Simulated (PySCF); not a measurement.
Gas-phase reaction: 2 (CH3)2S + 3 C2H2 (acetylene) ⇌ CS2 + 3 C3H6 (propylene)

Computed with PySCF and rigid-rotor harmonic-oscillator thermochemistry at 1 bar. † marks an energy on the PBE0/def2-TZVP geometry and frequencies. MP2 freezes the core. All species are closed-shell singlets. B3LYP is the form with VWN-RPA correlation. MP2 isn't extrapolated to the basis-set limit; its ΔH°(298 K) is -503.6 kJ in def2-SVP and -449.7 kJ in def2-TZVPP. The harmonic model lacks anharmonicity and excited electronic states, which grow with temperature; levels with a mode under 35 cm⁻¹ are left out. Internal rotation in (CH3)2S, C3H6 (propylene) is treated as a harmonic vibration of one conformer, which makes the entropy rough.

| level | ΔE electronic, kJ | ΔH°(298 K), kJ | ΔS°(298 K), J/K | ΔG°(1600 K), kJ |
|---|---|---|---|---|
| B3LYP/def2-TZVP† | -496 | -470 | -136 | -220 |
| BLYP/def2-TZVP† | -495 | -468 | -136 | -218 |
| M06-2X/def2-TZVP† | -463 | -437 | -136 | -187 |
| MP2/def2-SVP† | -530 | -504 | -136 | -254 |
| PBE0/def2-QZVP† | -515 | -489 | -136 | -239 |
| r2SCAN/def2-TZVP† | -531 | -505 | -136 | -255 |
ΔH° is lowest at r2SCAN/def2-TZVP† and highest at M06-2X/def2-TZVP†. No reference value is set beside these.
